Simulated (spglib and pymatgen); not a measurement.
# TmAl in Pbcm

Space group Pbcm (No. 57); a = 5.751 Å, b = 11.236 Å, c = 5.532 Å, α = 90.00°, β = 90.00°, γ = 90.00°

```
atom  site  symmetry       x       y       z
----  ----  --------  ------  ------  ------
Tm      4d       ..m  0.1606  0.0164  0.2500
Tm      4d       ..m  0.3983  0.3314  0.2500
Al      4c       2..  0.0693  0.7500  0.0000
Al      4d       ..m  0.6591  0.0972  0.2500
```

In the conventional cell, repeated periodically, the Al atom at (0.6591, 0.0972, 0.2500) of the first cell is replaced by Sc; no atom relaxes.

Give the symmetry of the changed crystal and its independent sites.

Monoclinic, point group m (order 2, from 8), Pearson symbol mP16. Geometry alone; nothing is said of energy. Sites in one of the equivalent settings:

Space group Pm (No. 6); a = 5.751 Å, b = 5.532 Å, c = 11.236 Å, α = β = γ = 90.00°

```tsv
atom	site	symmetry	x	y	z
Tm	1b	m	0.1606	0.5000	0.0164
Tm	1a	m	0.8394	0.0000	0.9836
Tm	1a	m	0.1606	0.0000	0.4836
Tm	1b	m	0.8394	0.5000	0.5164
Tm	1b	m	0.3983	0.5000	0.3314
Tm	1a	m	0.6017	0.0000	0.6686
Tm	1a	m	0.3983	0.0000	0.1686
Tm	1b	m	0.6017	0.5000	0.8314
Al	2c	1	0.9307	0.2500	0.2500
Al	2c	1	0.0693	0.7500	0.7500
Sc	1b	m	0.6591	0.5000	0.0972
Al	1a	m	0.3409	0.0000	0.9029
Al	1a	m	0.6591	0.0000	0.4028
Al	1b	m	0.3409	0.5000	0.5971
```

Coordinates from mp-16721 of the Materials Project (computed, not measured). By spglib and pymatgen, symprec 0.01 Å.
